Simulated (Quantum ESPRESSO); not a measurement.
# 1T-SnTe2, 1 layer, stepped through biaxial strain, part 3 of 6

What law, if any, do the results for 1T-SnTe2, 1 layer follow against biaxial strain?

Quantum ESPRESSO 7.5; plane-wave DFT, PBE, GBRV ultrasoft pseudopotentials.

So far. Step 3 (Relaxing the ions, -4 %): The relaxation lowers the energy by 9 meV an atom. Step 4 (Ground state, -4 %): By band count these two levels touch or overlap: there is no gap, and they are no band edges.

### 5. Electrostatic potential, -4 %

plot_num = 11 writes the bare and Hartree potential, from which vacuum levels or, in a crystal, the mean potential are read.

Contents of m0.pot.in:

```
&inputpp
  prefix = 'm0.scf'
  outdir = './out'
  filplot = 'm0.pot.dat'
  plot_num = 11
/
```

Started as:

```
$ OMP_NUM_THREADS=1 mpirun -n 4 pp.x -in m0.pot.in > m0.pot.out
```

The log of the run:

```text
[banner, memory and clock lines left out]
Program POST-PROC v.7.5 starts

          URL

     ./out/m0.scf.save/

     IMPORTANT: XC functional enforced from input :
     Exchange-correlation= PBE
                           (   1   4   3   4   0   0   0)
     Any further DFT definition will be discarded
     Please, verify this is what you really want

     negative rho (up, down):  4.045E-05 0.000E+00

     Calling punch_plot, plot_num =  11
     Writing data to file  m0.pot.dat
     Message from routine chdens:
     namelist plot not found or invalid, exiting
```

Wall time 0.98 s (4 MPI ranks of Arm Neoverse V1, shared host); peak memory 0.1 GiB; 3.6 s of CPU time.

This step gave:

```
work function of the upper face                                       : 4.741 eV
slope of the potential above                                          : 1.79e-4 eV/Å
upper vacuum line continued to the top atoms, over the Fermi level    : 4.740 eV
work function of the lower face                                       : 4.741 eV
slope of the potential below                                          : -1.28e-4 eV/Å
lower vacuum line continued to the bottom atoms, over the Fermi level : 4.740 eV
```

Electrostatic potential energy of an electron; zero at the Fermi level. Table of potential energy, planar mean by z:

| z (Å) | potential energy, planar mean (eV) |
| --- | --- |
| 0.0 | 4.74 |
| 0.5 | 4.74 |
| 1.0 | 4.74 |
| 1.5 | 4.74 |
| 2.0 | 4.74 |
| 2.5 | 4.74 |
| 3.0 | 4.74 |
| 3.5 | 4.74 |
| 4.0 | 4.73 |
| 4.5 | 4.71 |
| 5.0 | 4.61 |
| 5.5 | 4.21 |
| 6.0 | 2.61 |
| 6.5 | 5.20 |
| 7.0 | 17.3 |
| 7.5 | 12.7 |
| 8.0 | -1.23 |
| 8.5 | -6.80 |
| 9.0 | -10.8 |
| 9.5 | -6.83 |
| 10.0 | -1.26 |
| 10.5 | 12.7 |
| 11.0 | 17.3 |
| 11.5 | 5.25 |
| 12.0 | 2.59 |
| 12.5 | 4.21 |
| 13.0 | 4.61 |
| 13.5 | 4.71 |
| 14.0 | 4.73 |
| 14.5 | 4.74 |
| 15.0 | 4.74 |
| 15.5 | 4.74 |
| 16.0 | 4.74 |
| 16.5 | 4.74 |
| 17.0 | 4.74 |
| 17.5 | 4.74 |

### 6. Bands along a path, -4 %

Bands along a path place the edges.

Contents of m0.bands.in:

```
&control
  prefix = 'm0.bands'
  outdir = './out'
  pseudo_dir = './pseudo'
  calculation = 'bands'
/
&system
  ibrav = 0
  nat = 3
  ntyp = 2
  ecutwfc = 40
  ecutrho = 200
  occupations = 'smearing'
  smearing = 'fd'
  degauss = 0.002
  nbnd = 19
/
&electrons
  conv_thr = 1e-07
  mixing_beta = 0.4
  electron_maxstep = 120
  mixing_mode = 'plain'
/
ATOMIC_SPECIES
  Te  127.6000  te_pbe_v1.uspp.F.UPF
  Sn  118.7100  sn_pbe_v1.4.uspp.F.UPF
CELL_PARAMETERS angstrom
  3.94368990816000 0.00000000000000 0.00000000000000
  -1.97184495456000 3.41533564512000 0.00000000000000
  0.00000000000000 0.00000000000000 18.00234610300000
ATOMIC_POSITIONS crystal
  Te  0.666666666700 0.333333333300 0.397199079500
  Sn  0.000000000000 0.000000000000 0.500000000000
  Te  0.333333333300 0.666666666700 0.602800920500
K_POINTS crystal_b
4
  0.0000000000 0.0000000000 0.0000000000 12
  0.5000000000 0.0000000000 0.0000000000 12
  0.3333333333 0.3333333333 0.0000000000 12
  0.0000000000 0.0000000000 0.0000000000 1
```

Started as:

```
$ cp -r out/m0.scf.save out/m0.bands.save
$ cp out/m0.scf.xml out/m0.bands.xml
$ OMP_NUM_THREADS=1 mpirun -n 4 pw.x -nk 4 -in m0.bands.in > m0.bands.out
```

The log of the run:

```text
[banner, memory and clock lines left out]
Program PWSCF v.7.5 starts

          URL

     Atomic positions and unit cell read from directory:
     ./out/m0.bands.save/

     Message from routine setup:
     using ibrav=0 with symmetry is DISCOURAGED, use correct ibrav instead

     G-vector sticks info

     bravais-lattice index     =            0
     lattice parameter (alat)  =       7.4525  a.u.
     unit-cell volume          =    1636.2960 (a.u.)^3
     number of atoms/cell      =            3
     number of atomic types    =            2
     number of electrons       =        26.00
     number of Kohn-Sham states=           19
     kinetic-energy cutoff     =      40.0000  Ry
     charge density cutoff     =     200.0000  Ry
     Exchange-correlation=  SLA  PW   PBX  PBC
                           (   1   4   3   4   0   0   0)

     celldm(1)=   7.452494  celldm(2)=   0.000000  celldm(3)=   0.000000
     celldm(4)=   0.000000  celldm(5)=   0.000000  celldm(6)=   0.000000

     crystal axes: (cart. coord. in units of alat)
               a(1) = (   1.000000   0.000000   0.000000 )
               a(2) = (  -0.500000   0.866025   0.000000 )
               a(3) = (   0.000000   0.000000   4.564848 )

     reciprocal axes: (cart. coord. in units 2 pi/alat)
               b(1) = (  1.000000  0.577350 -0.000000 )
               b(2) = (  0.000000  1.154701  0.000000 )
               b(3) = (  0.000000 -0.000000  0.219065 )

     PseudoPot. # 1 for Te read from file:
     ./pseudo/te_pbe_v1.uspp.F.UPF
     Pseudo is Ultrasoft + core correction, Zval =  6.0
     Generated by new atomic code, or converted to UPF format
     Using radial grid of  891 points,  5 beta functions with:
                l(1) =   0
                l(2) =   0
                l(3) =   1
                l(4) =   1
                l(5) =   2
     Q(r) pseudized with  6 coefficients,  rinner =    1.800   1.800   1.800
                                                       1.800   1.800

     PseudoPot. # 2 for Sn read from file:
     ./pseudo/sn_pbe_v1.4.uspp.F.UPF
     Pseudo is Ultrasoft + core correction, Zval = 14.0
     Generated by new atomic code, or converted to UPF format
     Using radial grid of  891 points,  6 beta functions with:
                l(1) =   0
                l(2) =   0
                l(3) =   1
                l(4) =   1
                l(5) =   2
                l(6) =   2
     Q(r) pseudized with  8 coefficients,  rinner =    1.350   1.350   1.350
                                                       1.350   1.350

     atomic species   valence    mass     pseudopotential
     Te                6.00   127.60000     Te( 1.00)
     Sn               14.00   118.71000     Sn( 1.00)

     12 Sym. Ops., with inversion, found

   Cartesian axes

     site n.     atom                  positions (alat units)
         1        Te     tau(   1) = (   0.5000000   0.2886751   1.8131535  )
         2        Sn     tau(   2) = (   0.0000000   0.0000000   2.2824241  )
         3        Te     tau(   3) = (  -0.0000000   0.5773503   2.7516947  )

     number of k points=    37  Fermi-Dirac smearing, width (Ry)=  0.0020
                       cart. coord. in units 2pi/alat
        k(    1) = (   0.0000000   0.0000000   0.0000000), wk =   0.0540541
        k(    2) = (   0.0416667   0.0240563   0.0000000), wk =   0.0540541
        k(    3) = (   0.0833333   0.0481125   0.0000000), wk =   0.0540541
        k(    4) = (   0.1250000   0.0721688   0.0000000), wk =   0.0540541
        k(    5) = (   0.1666667   0.0962250   0.0000000), wk =   0.0540541
        k(    6) = (   0.2083333   0.1202813   0.0000000), wk =   0.0540541
        k(    7) = (   0.2500000   0.1443376   0.0000000), wk =   0.0540541
        k(    8) = (   0.2916667   0.1683938   0.0000000), wk =   0.0540541
        k(    9) = (   0.3333333   0.1924501   0.0000000), wk =   0.0540541
        k(   10) = (   0.3750000   0.2165064   0.0000000), wk =   0.0540541
        k(   11) = (   0.4166667   0.2405626   0.0000000), wk =   0.0540541
        k(   12) = (   0.4583333   0.2646189   0.0000000), wk =   0.0540541
        k(   13) = (   0.5000000   0.2886751   0.0000000), wk =   0.0540541
        k(   14) = (   0.4861111   0.3127314   0.0000000), wk =   0.0540541
        k(   15) = (   0.4722222   0.3367877   0.0000000), wk =   0.0540541
        k(   16) = (   0.4583333   0.3608439   0.0000000), wk =   0.0540541
        k(   17) = (   0.4444444   0.3849002   0.0000000), wk =   0.0540541
        k(   18) = (   0.4305556   0.4089564   0.0000000), wk =   0.0540541
        k(   19) = (   0.4166667   0.4330127   0.0000000), wk =   0.0540541
        k(   20) = (   0.4027778   0.4570690   0.0000000), wk =   0.0540541
        k(   21) = (   0.3888889   0.4811252   0.0000000), wk =   0.0540541
        k(   22) = (   0.3750000   0.5051815   0.0000000), wk =   0.0540541
        k(   23) = (   0.3611111   0.5292377   0.0000000), wk =   0.0540541
        k(   24) = (   0.3472222   0.5532940   0.0000000), wk =   0.0540541
        k(   25) = (   0.3333333   0.5773503   0.0000000), wk =   0.0540541
        k(   26) = (   0.3055556   0.5292377   0.0000000), wk =   0.0540541
        k(   27) = (   0.2777778   0.4811252   0.0000000), wk =   0.0540541
        k(   28) = (   0.2500000   0.4330127   0.0000000), wk =   0.0540541
        k(   29) = (   0.2222222   0.3849002   0.0000000), wk =   0.0540541
        k(   30) = (   0.1944444   0.3367877   0.0000000), wk =   0.0540541
        k(   31) = (   0.1666667   0.2886751   0.0000000), wk =   0.0540541
        k(   32) = (   0.1388889   0.2405626   0.0000000), wk =   0.0540541
        k(   33) = (   0.1111111   0.1924501   0.0000000), wk =   0.0540541
        k(   34) = (   0.0833333   0.1443376   0.0000000), wk =   0.0540541
        k(   35) = (   0.0555556   0.0962250   0.0000000), wk =   0.0540541
        k(   36) = (   0.0277778   0.0481125   0.0000000), wk =   0.0540541
        k(   37) = (   0.0000000   0.0000000   0.0000000), wk =   0.0540541

     Dense  grid:    78153 G-vectors     FFT dimensions: (  36,  36, 160)

     Smooth grid:    55655 G-vectors     FFT dimensions: (  30,  30, 144)

     The potential is recalculated from file :
     ./out/m0.bands.save/charge-density

     negative rho (up, down):  4.045E-05 0.000E+00
     Starting wfcs are   17 randomized atomic wfcs +    2 random wfcs

     Band Structure Calculation
     Davidson diagonalization with overlap

     ethr =  3.85E-10,  avg # of iterations = 59.8

     End of band structure calculation

          k = 0.0000 0.0000 0.0000 (  7011 PWs)   bands (ev):

   -21.7799 -21.7799 -21.7421 -21.7399 -21.7399 -12.8052 -11.5246  -6.4873
[...]
3.9278   4.4298   4.4816

          k = 0.1667 0.0962 0.0000 (  7015 PWs)   bands (ev):

   -21.7848 -21.7729 -21.7450 -21.7397 -21.7371 -12.5108 -11.2977  -6.4423
    -2.4266  -2.2124  -1.3799  -1.1329  -0.0309   1.3375   2.8604   3.8444
     4.2046   4.4693   4.7126

          k = 0.2083 0.1203 0.0000 (  7025 PWs)   bands (ev):

   -21.7874 -21.7698 -21.7473 -21.7393 -21.7345 -12.3499 -11.1818  -6.4593
    -3.0001  -2.2719  -1.7031  -1.3734  -0.1248   1.0407   2.9395   3.9810
     4.2463   4.4770   4.9373

          k = 0.2500 0.1443 0.0000 (  7021 PWs)   bands (ev):

   -21.7905 -21.7669 -21.7496 -21.7385 -21.7317 -12.1587 -11.0529  -6.5239
    -3.5043  -2.5461  -1.7520  -1.5980  -0.2306   0.6830   3.0275   4.0334
     4.0675   4.4863   5.0924

          k = 0.2917 0.1684 0.0000 (  7009 PWs)   bands (ev):

   -21.7937 -21.7643 -21.7517 -21.7373 -21.7289 -11.9419 -10.9207  -6.6545
    -3.9255  -2.8552  -1.7983  -1.6858  -0.3365   0.3242   3.0834   3.7382
     4.1040   4.4208   5.1720

          k = 0.3333 0.1925 0.0000 (  6997 PWs)   bands (ev):

   -21.7968 -21.7624 -21.7537 -21.7357 -21.7262 -11.7062 -10.7986  -6.8495
    -4.2715  -3.0749  -1.9684  -1.6178  -0.4334   0.0039   3.1012   3.4488
     4.1039   4.2880   5.3110

          k = 0.3750 0.2165 0.0000 (  6997 PWs)   bands (ev):

   -21.7995 -21.7611 -21.7553 -21.7339 -21.7239 -11.4624 -10.7038  -7.0784
    -4.5574  -3.1762  -2.1043  -1.5953  -0.5147  -0.2411   3.0888   3.2138
     4.0846   4.1109   5.5362

          k = 0.4167 0.2406 0.0000 (  6981 PWs)   bands (ev):

   -21.8017 -21.7603 -21.7564 -21.7324 -21.7221 -11.2268 -10.6549  -7.2927
    -4.7819  -3.1821  -2.2032  -1.6377  -0.5757  -0.3862   2.9870   3.1317
     3.9275   4.0607   5.8410

          k = 0.4583 0.2646 0.0000 (  6955 PWs)   bands (ev):

   -21.8031 -21.7599 -21.7572 -21.7313 -21.7210 -11.0272 -10.6626  -7.4442
    -4.9283  -3.1453  -2.2632  -1.7118  -0.6135  -0.4462   2.8788   3.1365
     3.7843   4.0424   6.2045

          k = 0.5000 0.2887 0.0000 (  6952 PWs)   bands (ev):

   -21.8035 -21.7597 -21.7574 -21.7310 -21.7206 -10.9314 -10.6904  -7.4989
    -4.9793  -3.1238  -2.2833  -1.7485  -0.6262  -0.4600   2.8408   3.1440
     3.7283   4.0357   6.5098

          k = 0.4861 0.3127 0.0000 (  6944 PWs)   bands (ev):

   -21.8033 -21.7599 -21.7573 -21.7311 -21.7206 -10.9275 -10.6872  -7.4995
    -4.9726  -3.1241  -2.3433  -1.7436  -0.6711  -0.4122   2.8827   3.1642
     3.7575   4.0018   6.5186

          k = 0.4722 0.3368 0.0000 (  6948 PWs)   bands (ev):

   -21.8026 -21.7606 -21.7569 -21.7314 -21.7206 -10.9160 -10.6778  -7.5013
    -4.9524  -3.1259  -2.5010  -1.7309  -0.7949  -0.2904   2.9769   3.2450
     3.8393   3.9151   6.5451

          k = 0.4583 0.3608 0.0000 (  6962 PWs)   bands (ev):

   -21.8015 -21.7616 -21.7563 -21.7320 -21.7207 -10.8972 -10.6626  -7.5050
    -4.9187  -3.1318  -2.7146  -1.7128  -0.9721  -0.1376   3.0574   3.4241
     3.7651   4.0062   6.5900

          k = 0.4444 0.3849 0.0000 (  6962 PWs)   bands (ev):

   -21.8000 -21.7630 -21.7554 -21.7328 -21.7208 -10.8715 -10.6425  -7.5113
    -4.8718  -3.1464  -2.9507  -1.6904  -1.1734   0.0095   3.1156   3.6154
     3.6756   4.2203   6.6546

          k = 0.4306 0.4090 0.0000 (  6950 PWs)   bands (ev):

   -21.7982 -21.7647 -21.7543 -21.7338 -21.7210 -10.8397 -10.6186  -7.5211
    -4.8118  -3.1872  -3.1767  -1.6651  -1.3722   0.1269   3.1690   3.4701
     3.9461   4.4993   6.7407

          k = 0.4167 0.4330 0.0000 (  6972 PWs)   bands (ev):

   -21.7961 -21.7667 -21.7530 -21.7349 -21.7211 -10.8026 -10.5926  -7.5352
    -4.7388  -3.4098  -3.2310  -1.6388  -1.5456   0.2021   3.2238   3.3474
     4.1915   4.8390   6.8496

          k = 0.4028 0.4571 0.0000 (  6960 PWs)   bands (ev):

   -21.7938 -21.7689 -21.7515 -21.7362 -21.7213 -10.7613 -10.5666  -7.5540
    -4.6532  -3.6086  -3.3163  -1.6769  -1.6144   0.2325   3.2586   3.2797
     4.3740   5.2332   6.9619

          k = 0.3889 0.4811 0.0000 (  6966 PWs)   bands (ev):

   -21.7913 -21.7713 -21.7499 -21.7376 -21.7215 -10.7173 -10.5433  -7.5770
    -4.5553  -3.7769  -3.4340  -1.7577  -1.5961   0.2246   3.2084   3.3331
     4.4698   5.6722   6.9931

          k = 0.3750 0.5052 0.0000 (  6960 PWs)   bands (ev):

   -21.7888 -21.7738 -21.7483 -21.7390 -21.7216 -10.6721 -10.5261  -7.6023
    -4.4457  -3.9103  -3.5771  -1.7898  -1.5889   0.1917   3.1961   3.3771
     4.4835   6.1413   7.0416

          k = 0.3611 0.5292 0.0000 (  6950 PWs)   bands (ev):

   -21.7862 -21.7764 -21.7466 -21.7405 -21.7217 -10.6277 -10.5188  -7.6266
    -4.3252  -4.0068  -3.7332  -1.7818  -1.5987   0.1504   3.2171   3.4003
     4.4477   6.6119   7.1331

          k = 0.3472 0.5533 0.0000 (  6948 PWs)   bands (ev):

   -21.7837 -21.7789 -21.7449 -21.7420 -21.7218 -10.5859 -10.5252  -7.6452
    -4.1960  -4.0664  -3.8878  -1.7438  -1.6302   0.1172   3.2651   3.3889
     4.4046   7.0001   7.2507

          k = 0.3333 0.5774 0.0000 (  6936 PWs)   bands (ev):

   -21.7813 -21.7813 -21.7434 -21.7434 -21.7218 -10.5490 -10.5490  -7.6526
    -4.0911  -4.0911  -3.9974  -1.6852  -1.6852   0.1044   3.3336   3.3336
     4.3867   7.1382   7.3706

          k = 0.3056 0.5292 0.0000 (  6952 PWs)   bands (ev):

   -21.7857 -21.7769 -21.7461 -21.7410 -21.7217 -10.6588 -10.4989  -7.6144
    -4.2791  -4.0514  -3.7278  -1.8505  -1.5352   0.1592   3.1242   3.5087
     4.4492   6.8437   7.0644

          k = 0.2778 0.4811 0.0000 (  6960 PWs)   bands (ev):

   -21.7890 -21.7732 -21.7483 -21.7397 -21.7216 -10.8510 -10.4926  -7.4897
    -4.3891  -3.9292  -3.3866  -2.0273  -1.3802   0.3076   2.9004   3.6959
     4.5676   6.4037   6.7050

          k = 0.2500 0.4330 0.0000 (  6962 PWs)   bands (ev):

   -21.7911 -21.7703 -21.7498 -21.7394 -21.7219 -11.1048 -10.5387  -7.2884
    -4.3569  -3.7778  -3.0281  -2.1230  -1.2562   0.5111   2.7660   3.8432
     4.6516   6.0291   6.1960

          k = 0.2222 0.3849 0.0000 (  6987 PWs)   bands (ev):

   -21.7918 -21.7684 -21.7505 -21.7396 -21.7231 -11.3903 -10.6345  -7.0443
    -4.1773  -3.6415  -2.6758  -2.0598  -1.1796   0.7339   2.7679   3.8937
     4.6532   5.7486   5.7566

          k = 0.1944 0.3368 0.0000 (  6995 PWs)   bands (ev):

   -21.7913 -21.7676 -21.7504 -21.7400 -21.7253 -11.6807 -10.7682  -6.8030
    -3.8599  -3.5071  -2.3687  -1.8220  -1.1292   0.9488   2.9042   3.8194
     4.5768   5.3972   5.5269

          k = 0.1667 0.2887 0.0000 (  7003 PWs)   bands (ev):

   -21.7898 -21.7680 -21.7494 -21.7404 -21.7283 -11.9563 -10.9226  -6.6101
    -3.4227  -3.3043  -2.1661  -1.4606  -1.0435   1.1392   3.1233   3.6503
     4.4693   5.1141   5.2980

          k = 0.1389 0.2406 0.0000 (  7011 PWs)   bands (ev):

   -21.7877 -21.7696 -21.7478 -21.7405 -21.7317 -12.2039 -11.0805  -6.4925
    -2.9750  -2.8890  -2.1018  -1.0441  -0.8779   1.3015   3.3257   3.4408
     4.3981   4.8807   5.0473

          k = 0.1111 0.1925 0.0000 (  7019 PWs)   bands (ev):

   -21.7854 -21.7720 -21.7458 -21.7405 -21.7351 -12.4149 -11.2274  -6.4456
    -2.5100  -2.3096  -2.1073  -0.6664  -0.6374   1.4361   3.2390   3.4080
     4.3806   4.6610   4.7923

          k = 0.0833 0.1443 0.0000 (  7027 PWs)   bands (ev):

   -21.7832 -21.7748 -21.7436 -21.7405 -21.7379 -12.5834 -11.3520  -6.4445
    -2.2312  -1.9388  -1.6065  -0.4639  -0.3004   1.5118   3.1029   3.3754
     4.2175   4.4910   4.5436

          k = 0.0556 0.0962 0.0000 (  7027 PWs)   bands (ev):

   -21.7815 -21.7774 -21.7417 -21.7407 -21.7397 -12.7060 -11.4462  -6.4625
    -2.2958  -1.3124  -0.9816  -0.2885  -0.0723   1.4321   3.1144   3.2885
     3.7905   4.3094   4.4048

          k = 0.0278 0.0481 0.0000 (  7015 PWs)   bands (ev):

   -21.7803 -21.7793 -21.7417 -21.7404 -21.7399 -12.7803 -11.5047  -6.4803
    -2.3424  -0.7188  -0.5319  -0.0965   0.0374   1.1732   3.1013   3.2604
     3.4308   4.1188   4.3457

          k = 0.0000 0.0000 0.0000 (  7011 PWs)   bands (ev):

   -21.7799 -21.7799 -21.7421 -21.7399 -21.7399 -12.8052 -11.5246  -6.4873
    -2.3590  -0.4061  -0.4061   0.0458   0.0458   0.9899   2.9273   3.3557
     3.3557   4.0356   4.3243

     XML data file, pseudopotentials, collected wavefunctions

                                        0.00s GPU  (     564 calls)
```

The job ended after 22 s (4 MPI ranks; peak memory 0.34 GiB; 87 s of CPU time).

Read from the output:

| Item | Value |
| --- | --- |
| valence top, on the run's zero | 0.06780 eV |

Band numbers count within the set of bands kept for display. The electronic bands at the labelled points (eV, zero at the Fermi level; # counts the bands kept):

| point | #3 | #4 | #5 | #6 | #7 | #8 | #9 | #10 |
| --- | --- | --- | --- | --- | --- | --- | --- | --- |
| Γ | -0.28 | -0.28 | 0.17 | 0.17 | 1.12 | 3.05 | 3.48 | 3.48 |
| halfway | -2.42 | -1.62 | -1.47 | -0.10 | 0.81 | 3.15 | 4.16 | 4.19 |
| M | -3.00 | -2.16 | -1.62 | -0.50 | -0.33 | 2.97 | 3.27 | 3.86 |
| halfway | -3.28 | -3.10 | -1.51 | -1.42 | 0.33 | 3.35 | 3.47 | 4.32 |
| K | -3.96 | -3.87 | -1.56 | -1.56 | 0.23 | 3.46 | 3.46 | 4.51 |
| halfway | -3.18 | -2.04 | -1.33 | -0.92 | 1.27 | 3.25 | 3.78 | 4.60 |
| Γ | -0.28 | -0.28 | 0.17 | 0.17 | 1.12 | 3.05 | 3.48 | 3.48 |

By band count these two levels touch or overlap: there is no gap, and they are no band edges.

[end of part 3 of 6]

[Logs are printed without paths, hosts, clocks, repeated set-up lines and the standing remarks that a program may print on its own settings, such as how far it seeks lower states.]

[Hosts, paths, dates, database ids (printed as entryN), source tags and the programs' standing remarks are cut or masked in the printed files.]

[Maps of the electrostatic potential energy from the unnamed code leave out the sawtooth potential of an applied field or a dipole correction, so their vacuum need not be flat; planar profiles and work functions include it.]
